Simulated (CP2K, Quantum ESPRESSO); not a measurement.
A Quantum ESPRESSO input for a self-consistent single point of LiAuF6 (P1, 8 atoms in the cell) (DFT, LDA (PZ), plane waves, GBRV 1.5 ultrasoft (LDA) pseudopotentials):

```fortran
&control
 calculation = 'scf'
 prefix = 'LiAuF6'
 outdir = './tmp/'
 pseudo_dir = './'
 tprnfor = .true.
 tstress = .true.
/
&system
 ibrav = 0
 nat = 8
 ntyp = 3
 ecutwfc = 40
 ecutrho = 320
 occupations = 'fixed'
 nbnd = 34
/
&electrons
 conv_thr = 1.0d-10
 mixing_beta = 0.3
/
ATOMIC_SPECIES
Li     6.9400  li_lda_v1.4.uspp.F.UPF
Au   196.9666  au_lda_v1.uspp.F.UPF
F     18.9984  f_lda_v1.4.uspp.F.UPF
ATOMIC_POSITIONS crystal
Li    0.5165460000    0.4709390000    0.5004740000
Au    0.0040820000    0.0032590000   -0.0179470000
F     0.7498010000    0.4149410000    0.0636420000
F     0.2488380000    0.6030470000    0.8818480000
F     0.0680320000    0.7589420000    0.4244260000
F     0.9154640000    0.2422880000    0.6004510000
F     0.3893500000    0.1034220000    0.7869430000
F     0.6078880000    0.9031610000    0.2601630000
K_POINTS automatic
4 4 4  0 0 0
CELL_PARAMETERS angstrom
   2.4689900000     1.4254720000     4.5196400000
  -2.4689900000     1.4254720000     4.5196400000
   0.0000000000    -2.8509440000     4.5196400000
```

### Question
Give the CP2K input for the same structure, mesh, smearing and functional.

### Answer
This is the input that was run; spellings and numerical settings could be chosen otherwise.

```
&GLOBAL
  PROJECT calc
  RUN_TYPE ENERGY_FORCE
  PRINT_LEVEL LOW
&END GLOBAL
&FORCE_EVAL
  METHOD Quickstep
  STRESS_TENSOR ANALYTICAL
  &DFT
    BASIS_SET_FILE_NAME BASIS_MOLOPT
    POTENTIAL_FILE_NAME GTH_POTENTIALS
    &QS
      METHOD GPW
      EPS_DEFAULT 1E-10
    &END QS
    &MGRID
      CUTOFF 550
      REL_CUTOFF 60
      NGRIDS 5
    &END MGRID
    &SCF
      SCF_GUESS ATOMIC
      EPS_SCF 1E-6
      MAX_SCF 100
      ADDED_MOS 10
      &DIAGONALIZATION
        ALGORITHM STANDARD
      &END DIAGONALIZATION
      &MIXING
        METHOD BROYDEN_MIXING
        ALPHA 0.3
        NBUFFER 12
        BETA 1
      &END MIXING
    &END SCF
    &KPOINTS
      SCHEME MONKHORST-PACK 4 4 4
      GAMMA_CENTERED T
    &END KPOINTS
    &XC
      &XC_FUNCTIONAL PADE
      &END XC_FUNCTIONAL
    &END XC
    &PRINT
      &MO
        EIGENVALUES T
        OCCUPATION_NUMBERS T
        NDIGITS 8
        FILENAME mo
        &EACH
          QS_SCF 0
        &END EACH
        ADD_LAST NUMERIC
      &END MO
      &MULLIKEN OFF
      &END MULLIKEN
    &END PRINT
  &END DFT
  &SUBSYS
    &CELL
      A 5.34369000 0.00000000 0.00000000
      B 3.06215400 4.37929700 0.00000000
      C 3.06215400 1.59532800 4.07837800
      PERIODIC XYZ
    &END CELL
    &COORD
      SCALED
      Li       0.51654600     0.47093900     0.50047400
      Au       0.00408200     0.00325900    -0.01794700
      F        0.74980100     0.41494100     0.06364200
      F        0.24883800     0.60304700     0.88184800
      F        0.06803200     0.75894200     0.42442600
      F        0.91546400     0.24228800     0.60045100
      F        0.38935000     0.10342200     0.78694300
      F        0.60788800     0.90316100     0.26016300
    &END COORD
    &KIND Li
      BASIS_SET DZVP-MOLOPT-SR-GTH
      POTENTIAL GTH-PADE-q3
    &END KIND
    &KIND Au
      BASIS_SET DZVP-MOLOPT-SR-GTH
      POTENTIAL GTH-PADE-q11
    &END KIND
    &KIND F
      BASIS_SET DZVP-MOLOPT-SR-GTH
      POTENTIAL GTH-PADE-q7
    &END KIND
  &END SUBSYS
  &PRINT
    &FORCES ON
    &END FORCES
    &STRESS_TENSOR ON
    &END STRESS_TENSOR
  &END PRINT
&END FORCE_EVAL
```

Basis settings and potentials, where a program has them, do not carry over. This input uses DFT LDA (Pade form), GPW, DZVP-MOLOPT-SR-GTH basis, GTH-PADE potentials (GTH_POTENTIALS). LDA parametrisations can differ slightly between programs.

The starting cell comes from a database of computed structures (which also holds hypothetical and non-ambient phases and stackings), without a prior relaxation at this level. Its atoms were displaced at random from the sites of space group no. 148.
